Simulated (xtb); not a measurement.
C₂H₇GaO, SMILES C[CH2][GaH][OH]. All values are semi-empirical tight-binding results from xtb (GFN2-xTB unless named), good for trends rather than for accurate numbers. Geometry: GFN2-xTB. The structure was generated by enumeration; whether it is a known compound was not checked. The values are those of a single conformer.

For metal compounds this method's bond lengths and energies can be far off.

```json
{
  "orbital_gap": "4.37 eV",
  "zero_point_energy": "50.1 kcal/mol",
  "G − E(el) at 298.15 K (modified RRHO)": "30.3 kcal/mol"
}
```
